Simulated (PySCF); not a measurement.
Gas-phase reaction: Si2O2 + 3 Br2 + 3 H2 = 2 SiH2Br2 + 2 HOBr

Energies from PySCF, thermal terms from the rigid-rotor harmonic-oscillator model, ideal gas at 1 bar. † marks an energy on the PBE0/def2-TZVP geometry and frequencies. CCSD(T) freezes the core. All species are closed-shell singlets. B3LYP is the form with VWN-RPA correlation. Br: all electrons, no relativistic terms. Si2O2: computed as isolated molecules; such fragments, hydroxides, amides, oligomers or adducts are transient or little studied in the gas. CCSD(T) isn't extrapolated to the basis-set limit; its ΔH°(298 K) is -227.7 kJ in def2-SVP and -208.8 kJ in def2-TZVPP. The harmonic model lacks anharmonicity and excited electronic states, which grow with temperature; levels with a mode under 35 cm⁻¹ are left out. Soft modes under 120 cm⁻¹ make the harmonic entropy rough for SiH2Br2.

ΔH° and ΔS° at 298 K: B3LYP/def2-TZVP† -160 kJ, -281 J/K; BLYP/def2-TZVP† -118 kJ, -281 J/K; CCSD(T)/def2-SVP† -228 kJ, -281 J/K; CCSD(T)/def2-TZVPP† -209 kJ, -281 J/K.

### Question
With the heat capacities included, give log10 K (1 bar) at 800, 1000, 1200, 1600, 1800 K from B3LYP/def2-TZVP†, BLYP/def2-TZVP†, CCSD(T)/def2-SVP†, CCSD(T)/def2-TZVPP†.

### Answer
```json
[
 {"T (K)": "800", "B3LYP/def2-TZVP†": "-4.8", "BLYP/def2-TZVP†": "-7.5", "CCSD(T)/def2-SVP†": "-0.4", "CCSD(T)/def2-TZVPP†": "-1.6"},
 {"T (K)": "1000", "B3LYP/def2-TZVP†": "-7.0", "BLYP/def2-TZVP†": "-9.2", "CCSD(T)/def2-SVP†": "-3.5", "CCSD(T)/def2-TZVPP†": "-4.5"},
 {"T (K)": "1200", "B3LYP/def2-TZVP†": "-8.5", "BLYP/def2-TZVP†": "-10.3", "CCSD(T)/def2-SVP†": "-5.6", "CCSD(T)/def2-TZVPP†": "-6.4"},
 {"T (K)": "1600", "B3LYP/def2-TZVP†": "-10.3", "BLYP/def2-TZVP†": "-11.7", "CCSD(T)/def2-SVP†": "-8.1", "CCSD(T)/def2-TZVPP†": "-8.7"},
 {"T (K)": "1800", "B3LYP/def2-TZVP†": "-10.9", "BLYP/def2-TZVP†": "-12.1", "CCSD(T)/def2-SVP†": "-8.9", "CCSD(T)/def2-TZVPP†": "-9.5"}
]
```
